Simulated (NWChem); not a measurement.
Species: C$_{2}$H$_{3}$ClF$_{2}$Si; SMILES F/C=C\[Si@H](F)Cl

```xyz
9

F     -0.1845     2.6255    -0.8081
C     -0.2670     2.2429     0.4593
C     -0.3459     0.9636     0.8238
Si    -0.3323    -0.4599    -0.3520
F     -1.8330    -1.0450    -0.5258
Cl     0.7941    -1.9665     0.4794
H     -0.2614     3.0996     1.1427
H     -0.4123     0.7734     1.8994
H      0.1879    -0.1390    -1.6972
```
Atoms are numbered in this order, from 1.

All runs: NWChem. Pople sets run with spherical d functions. Geometry: optimised at PBE0/def2-SVP. GIAO values for the isolated, static molecule; σ is the absolute isotropic shielding, δ = σ(reference) − σ with the isolated reference molecule computed at the same levels (13C: tetramethylsilane, 19F: trichlorofluoromethane, 1H: tetramethylsilane, 29Si: tetramethylsilane).

Problem. What does the run give for Hartree-Fock/6-31G*? Quantities: δ F1 (ppm); δ C2 (ppm); δ C3 (ppm); δ Si4 (ppm); δ F5 (ppm); σ Cl6 (ppm); δ H7 (ppm).

Solution. δ F1 (ppm): -59.6
δ C2 (ppm): 161.1
δ C3 (ppm): 97.5
δ Si4 (ppm): -2.3
δ F5 (ppm): -93.8
σ Cl6 (ppm): 975.4
δ H7 (ppm): 7.25
